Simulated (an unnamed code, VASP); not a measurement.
# SiOF in two plane-wave programs, part 2 of 2

Aim: how closely do two programs agree when they are given the same cell, functional and k mesh? The cell is invented: As first built, before any earlier steps moved the atoms: it takes the TiOF structure with some of its atoms replaced by other elements, volume scaled by an estimate. It may not be a known or stable phase. The cell comes out of the VASP series on this material, whose earlier steps may have relaxed, scaled or displaced it; both programs get it as it stands.

VASP 6.6.1 and the unnamed code.

So far: The starting structure; VASP: zone-centre phonons, BLYP.

### 3. The unnamed code: zone-centre phonons, BLYP

Level of this step: the unnamed code beside VASP: Kohn-Sham DFT, plane waves, BLYP (unnamed code).

The unnamed code runs on its default PAW (the set named soft_2) files.

The same cell, functional (in two slightly different forms), mesh and smearing now go to the unnamed code, which takes its cutoff from its data sets.

input.yaml

```yaml
crystal:
  lattice:
    - [2.9090897815, 0.0, 0.0]
    - [0.0, 2.9090897815, 0.0]
    - [0.0, 0.0, 3.8913128445]
  atoms:
    - { symbol: Si, position: [0.0, 0.0, 0.0] }
    - { symbol: F, position: [0.0, 0.0, 0.5] }
    - { symbol: O, position: [0.5, 0.5, 0.0] }
hamiltonian:
  xc: blyp
  pseudopotentials: { kind: paw }
kpoints:
  mp_grid: { grid: [8, 8, 6] }
scf:
  occupations: { method: gaussian, width: 0.05 }
phonons:
  method: dfpt
  qpoints: [[0, 0, 0]]
```

Run with:

```bash
dft run input.yaml --threads 4 --pin off --max-ram 9216MiB --backend cpu --events-out ev --progress --plain --runs-dir out
```

Numbers of over 12 decimals in the logs are rounded to 6 here.

What it wrote:

```text
zone centre: on kpoints.mp_grid the ground state, and the responses unless they are solved on pairs of k-points, stand on 100 of the mesh's 384 k-points, reduced under 8 symmetry operations, with k and −k counted as one. Each operation leaves every solved displacement unchanged or reverses it
Engine: dft, x86_64-unknown-linux-gnu
Pseudopotentials: kind: paw
Pseudopotential: Si, paw, valence charge 4, recommended cutoff 420 eV (normal), Si.paw
Pseudopotential: F, paw, valence charge 7, recommended cutoff 420 eV (normal), F.paw
Pseudopotential: O, paw, valence charge 6, recommended cutoff 420 eV (normal), O.paw
Functional definition: BLYP
  parameter beta = 0.0042
  parameter a = 0.04918
  parameter b = 0.132
  parameter c = 0.2533
  parameter d = 0.349
  exchange = b88_x(beta = beta)
  correlation = lyp_c(a = a, b = b, c = c, d = d)
Crystal: 3 atoms, lattice volume = 32.931 Å³
Basis set: ecut = 420 eV, 633 PW (Γ), exchange–correlation on 40×40×54 points (8 copies of the dense FFT grid, shifted against one another)
Bands: 13, of which v1, the nominal top of the filled ones, is band 9 counted from 1 (8 counted from 0)
Symmetry: 16 space group operations
k-points: 100 of 384 (irreducible under 8 space group operations)
Non-local potential: Si, projectors of the file, l = 0: 2, l = 1: 2, l = 2: 2
Non-local potential: F, projectors of the file, l = 0: 2, l = 1: 2, l = 2: 1
Non-local potential: O, projectors of the file, l = 0: 2, l = 1: 2, l = 2: 1
PAW form: soft (Blöchl's): semilocal exchange-correlation on the pseudo side does not see the compensation charge
PAW frozen core: Si, regenerated for the run's functional, and the local potential with it (the file was generated under x = pbe(κ = 0.804, μ = 0.219515), c = pbe(β = 0.066725))
PAW frozen core: F, regenerated for the run's functional, and the local potential with it (the file was generated under x = pbe(κ = 0.804, μ = 0.219515), c = pbe(β = 0.066725))
PAW frozen core: O, regenerated for the run's functional, and the local potential with it (the file was generated under x = pbe(κ = 0.804, μ = 0.219515), c = pbe(β = 0.066725))
PAW one-centre angular grid: Si, 110 points (default); XC on 64 Gauss nodes
PAW one-centre angular grid: F, 110 points (default); XC on 64 Gauss nodes
PAW one-centre angular grid: O, 110 points (default); XC on 64 Gauss nodes
Initial density: superposition of atomic densities (neutral atoms: chi_scale 0, normalization atom), corrected by the library's trained network
Initial wavefunctions: pseudopotential atomic-orbital guess
Functional: x = b88, c = lyp
SCF iter   1: F=—  HF=-2019.219303 eV  |F-HF|=—  |Δ(HF+E_count)|=         —  Δρ=2.21e-2  dr2=1.08e-1  ethr=1.77e-3  ⟨swp⟩=6.0  Hψ=8335  notcnv=0
preconditioner: auto → LDOS  [insulator: Δε(μ)=0.209 eV  Ē_g=16.520 eV  σ=0.050 eV  W_gap=0.50  n_scr=6 (ndim 8)  ℏωp=26.7 eV  f_vac=0.030  D(μ)=0.48/eV (n_scr^D=2)  ε∞_Penn≈3.6  β→1.0]
SCF iter   2: F=—  HF=-2019.207538 eV  |F-HF|=—  |Δ(HF+E_count)|=   1.18e-2  Δρ=1.67e-2  dr2=4.94e-2  ethr=6.36e-4  ⟨swp⟩=2.0  Hψ=3342  notcnv=0  defer=42
SCF iter   3: F=—  HF=-2019.192548 eV  |F-HF|=—  |Δ(HF+E_count)|=   1.50e-2  Δρ=1.99e-3  dr2=7.08e-4  ethr=2.90e-4  ⟨swp⟩=2.1  Hψ=2476  notcnv=0  defer=42
SCF iter   4: F=—  HF=-2019.192479 eV  |F-HF|=—  |Δ(HF+E_count)|=   6.90e-5  Δρ=4.31e-4  dr2=4.94e-5  ethr=4.17e-6  ⟨swp⟩=2.2  Hψ=2007  notcnv=0  defer=42
SCF iter   5: F=—  HF=-2019.192477 eV  |F-HF|=—  |Δ(HF+E_count)|=   1.74e-6  Δρ=5.05e-5  dr2=4.56e-7  ethr=2.91e-7  ⟨swp⟩=2.4  Hψ=1830  notcnv=0  defer=42
SCF iter   6: F=—  HF=-2019.192475 eV  |F-HF|=—  |Δ(HF+E_count)|=   1.83e-6  Δρ=5.62e-6  dr2=6.61e-9  ethr=2.68e-9  ⟨swp⟩=2.5  Hψ=2053  notcnv=0  defer=42
SCF iter   7: F=—  HF=-2019.192475 eV  |F-HF|=—  |Δ(HF+E_count)|=  2.82e-10  Δρ=5.05e-7  dr2=3.23e-11  ethr=3.89e-11  ⟨swp⟩=2.3  Hψ=1961  notcnv=0  defer=42
SCF iter   8: F=-2019.192475 eV  HF=-2019.192475 eV  |F-HF|=9.09e-13  |Δ(HF+E_count)|=  6.64e-11  Δρ=4.88e-8  dr2=3.36e-13  ethr=1.00e-12  ⟨swp⟩=7.9  Hψ=6161  notcnv=0
SCF 1 converged in 8 iterations: F = -2019.192475 eV  dr2 = 3.36e-13
  greatest PAW one-centre occupation: 0.929 electrons in one spin orbital (limit 2), on the F atom at site 1 (counted from 0), in its partial waves of l = 0
DFPT response loops at Γ: preconditioner auto → Kerker (q_TF=auto, 2.444 Å⁻¹) (partly filled bands, converged f_vac=0.024); β = 1.00, the filter's whole step (`scf.mixing.beta` (0.50) is not read by the response loops under this deck's `scf.mixing.preconditioner`; to damp them name `kerker` or `kerker_dos`, under which they read `scf.mixing.beta`, and type it under 1.00, their step now; both keys bind the ground state too); Broyden in place of MSR1
SCF converged after 8 iterations
Free energy (F): -2019.192475 eV
Harris-Foulkes:  -2019.192475 eV  (|F-HF|=9.09e-13)
Internal energy: -2019.191532 eV  (E = F + TS)
E sigma→0 (E₀):  -2019.192004 eV
Entropy (-TS):   -0.000943 eV (-0.314 meV/atom)
Fermi energy:    8.547938 eV
--- Per-component energies (eV) ---
  E_band       = -34.217289
  E_kinetic    = 421.301841
  E_local      = -952.052840  (includes V_loc(G=0)·N_el)
  E_nonlocal   = 148.078529
  E_hartree    = 346.090834
  E_xc         = -206.348020
  E_vxc        = -239.369400  (∫ρ·V_xc dr)
  E_paw        = -880.674131  (= ΣΔE_a)
  E_vpaw       = -104.361549  (= ΣTr[D̂ρ^β])
  E_aug_tail   = 0.004477  (compensation charges beyond the density's cutoff)
  E_ewald      = -895.612310
  E_core_change = 0.020087  (= ΣΔE_core)
  E_smearing   = -0.000943  (= −TS)
  E_closure    = -0.000000  (closes the sum)
  Σ components = -2019.192475   (vs F -2019.192475, Δ=0.00e0)
--- Band table (eV; the first three rows and the last of 100) ---
  k-point 0: bands = [... 5 lower, 3.3982, 3.3982, 4.3248, 4.4945, 13.8468, 15.4380, 16.3174, 17.9139]
  k-point 1: bands = [... 5 lower, 3.2796, 3.2796, 3.5909, 5.4774, 13.9311, 14.8474, 16.7575, 17.7300]
  k-point 2: bands = [... 5 lower, 2.9702, 2.9702, 3.0314, 6.6606, 13.5962, 14.1123, 17.4336, 17.4336]
  k-point 99: bands = [... 5 lower, 1.5801, 1.5801, 4.2082, 7.9128, 13.9242, 15.3998, 15.3998, 17.2085]
--- Phonons (Γ-DFPT): 6 representative perturbations + reference, on 100 of 384 k-points (Σ response iterations 19) ---
  k mesh reduced under 8 symmetry operations, with k and −k counted as one. Each operation leaves every solved displacement unchanged or reverses it
  ASR residual: 2.547e-2 → 0.000e0 eV/Å²; symmetrization residual: 1.260e-6 eV/Å²
  ASR residual per site (eV/Å²): 1.17e-3 2.55e-2 4.05e-4
  Γ frequencies (cm⁻¹): -447.79 -447.79 -377.66 0.00 0.00 0.00 234.67 234.67 396.20
  non-analytic LO–TO correction: not included (Born effective charges unavailable; polar crystals: no LO–TO splitting at Γ)
--- Phonons (arbitrary-q DFPT): 1 explicit q-point ---
  q = [0, 0, 0] (of the zone-centre solve; hermiticity 3.07e-7, symmetrization 6.16e-15): -447.79 -447.79 -377.66 -0.00 -0.00 0.00 234.67 234.67 396.20
  sum rule: each row above includes the acoustic sum rule's correction from the zone centre's row sums; it moved no ω² by more than (19.09 cm⁻¹)²
```

It took 4.9 s on 4 threads of Intel Xeon Platinum 8488C (Sapphire Rapids), shared host; peak memory 0.5 GiB; 17 s of CPU time.

### 4. Side by side

Known differences besides the PAW data sets themselves: the cutoff is 420 eV in the unnamed code and 520 eV in VASP; the unnamed code makes its cores anew for this functional, VASP keeps those of its PBE data sets; VASP leaves aspherical gradient terms in its spheres out (LASPH is not set), the unnamed code keeps them; VASP's log shows a relativistic correction to its local exchange, the unnamed code's none. Total energies have different zeros and are not compared.

The two programs side by side:

```
          quantity  unnamed   VASP  difference
mode 1 to 2 (cm⁻¹)  -447.8  -441.4     +1.46 %
     mode 3 (cm⁻¹)  -377.7  -357.8     +5.56 %
mode 7 to 8 (cm⁻¹)   234.7   231.1     +1.53 %
     mode 9 (cm⁻¹)   396.2   396.0     +0.06 %
```

### 5. Further runs

The difference is large enough to ask for its cause, so further runs change the set-up of one program at a time, as the table lists.

```
                                        run  difference in mode 3 (%)
                                   as above                       5.6
  unnamed's larger PAW set (cutoff 1300 eV)                       6.7
norm-conserving potentials (cutoff 1320 eV)                       2.8
```

Wall times of the further runs, in the table's order: the unnamed code 21 s and the unnamed code 39 s, on 4 threads of Intel Xeon Platinum 8488C (Sapphire Rapids), shared host.

### 6. Summary of results

```json
{
 "difference in mode 3 (zone-centre phonons, BLYP)": "5.6 %"
}
```

What this shows: The difference in mode 3 is 5.6 % (zone-centre phonons, BLYP), beyond the 3 % picked in this series as the mark of a large difference. For zone-centre phonons, BLYP: norm-conserving potentials (cutoff 1320 eV) cuts the difference in mode 3 from 5.6 to 2.8 %; whether that points to the cause isn't shown, since only the unnamed code's side was varied. Differences of this kind measure data sets and numerical settings, not the functional's error against experiment.

[Lines on the potential files, build, host, timing and source positions are cut from VASP's logs without a mark.]

[Logs are printed without paths, hosts, clocks, repeated set-up lines and the standing remarks that a program may print on its own settings, such as how far it seeks lower states.]

[Hosts, paths, dates, database ids (printed as entryN), source tags and the programs' standing remarks are cut or masked in the printed files.]
